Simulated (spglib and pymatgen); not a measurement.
```
CELL_PARAMETERS angstrom
      0.00000     4.22133     4.22133
      4.22133     0.00000     4.22133
      4.22133     4.22133     0.00000
ATOMIC_POSITIONS crystal
  Rb 0.75000 0.75000 0.75000
  Rb 0.25000 0.25000 0.25000
  Ge 0.00000 0.00000 0.00000
  F  0.78545 0.78545 0.21455
  F  0.21455 0.21455 0.78545
  F  0.21455 0.78545 0.78545
  F  0.78545 0.21455 0.21455
  F  0.78545 0.21455 0.78545
  F  0.21455 0.78545 0.21455
```

Task: Give the reciprocal lattice vectors (with 2π) and the volume of the Brillouin zone.

Result: rows in 1/Å:
```
-0.7442   0.7442   0.7442
 0.7442  -0.7442   0.7442
 0.7442   0.7442  -0.7442
```

Zone volume 1.649 Å⁻³.

Task: Reduce the Γ-centred 9×9×9 Monkhorst–Pack mesh by symmetry and time reversal: how many points are left?

Result: 35 of 729.

Task: Give a standard band path and its points in this reciprocal basis.

Result: Several could match; the one computed here: the path of Hinuma et al. (seekpath, lattice type cF2): Γ–X, X–U, K–Γ, Γ–L, L–W, W–X.

| point | k1 | k2 | k3 |
|---|---|---|---|
| Γ | 0.0000 | 0.0000 | 0.0000 |
| X | 0.5000 | 0.0000 | 0.5000 |
| U | 0.6250 | 0.2500 | 0.6250 |
| K | 0.3750 | 0.3750 | 0.7500 |
| L | 0.5000 | 0.5000 | 0.5000 |
| W | 0.5000 | 0.2500 | 0.7500 |

Structure: Materials Project mp-8812, relaxed with DFT. (spglib and pymatgen; tolerance 0.01 Å.)
